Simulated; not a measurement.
An input for the program (SnH5CN2Cl3 (Amm2)):

```yaml
crystal:
  lattice:
    - [6.040487, 0.0, 0.0]
    - [0.0, 3.859191, 4.153885]
    - [0.0, -3.859191, 4.153885]
  atoms:
    - { symbol: Sn, position: [0.5, 0.372251, 0.372251] }
    - { symbol: H, position: [0.205496, 0.725508, 0.725508] }
    - { symbol: H, position: [0.794504, 0.725508, 0.725508] }
    - { symbol: H, position: [0.329683, 0.916176, 0.916176] }
    - { symbol: H, position: [0.670317, 0.916176, 0.916176] }
    - { symbol: H, position: [0.0, 0.053322, 0.053322] }
    - { symbol: C, position: [0.0, 0.921717, 0.921717] }
    - { symbol: "N", position: [0.191086, 0.847581, 0.847581] }
    - { symbol: "N", position: [0.808914, 0.847581, 0.847581] }
    - { symbol: Cl, position: [0.5, 0.855812, 0.351215] }
    - { symbol: Cl, position: [0.5, 0.351215, 0.855812] }
    - { symbol: Cl, position: [0.0, 0.393951, 0.393951] }
kpoints:
  mp_grid: { grid: [2, 2, 2] }
hamiltonian:
  xc: pbe
  pseudopotentials: { kind: paw, paw: { folder: soft_1 } }
scf:
  occupations: { method: fixed }
gw:
  n_empty_bands: 439
  ecut_chi: 100
  qp_bands: [v4, c4]
  qp_kpoints: band_edges
  screening: { model: contour_deformation }
```

```sh
dft run input.yaml --threads 2 --pin off --max-ram 92160MiB --backend cuda --events-out ev --progress --plain --runs-dir out --devices 1 --max-vram 13GiB
```

How long will it take on 1 × NVIDIA H100 80GB HBM3 (shared by 6 runs) with 2 threads of AMD EPYC 7R13 (Zen 3), shared host, and how much memory?

It took 17 s; on shared hardware allow 8.6 s to 34 s. Peak host memory was 1.5 GiB. The sizes that set the cost: 3785 plane waves a state, 6 irreducible k points, 466 bands summed, 441 plane waves in the screening and 9 SCF cycles.

The screening grows as filled bands × empty bands × pairs of k points, times the square of the screening basis for the matrix.

[Paths, hosts, dates, memory and timing lines, banners, echoed tables and standing remarks are left out of the program output.]

[Logs are printed without paths, hosts, clocks, repeated set-up lines and the standing remarks that a program may print on its own settings, such as how far it seeks lower states.]

[Runs of the session that timed out or met a known fault of the program may be left out.]

[Cells called generated may have been cut or substituted from an entry of the Crystallography Open Database or the Materials Project.]

[Hosts, paths, dates, database ids (printed as entryN), source tags and the programs' standing remarks are cut or masked in the printed files.]
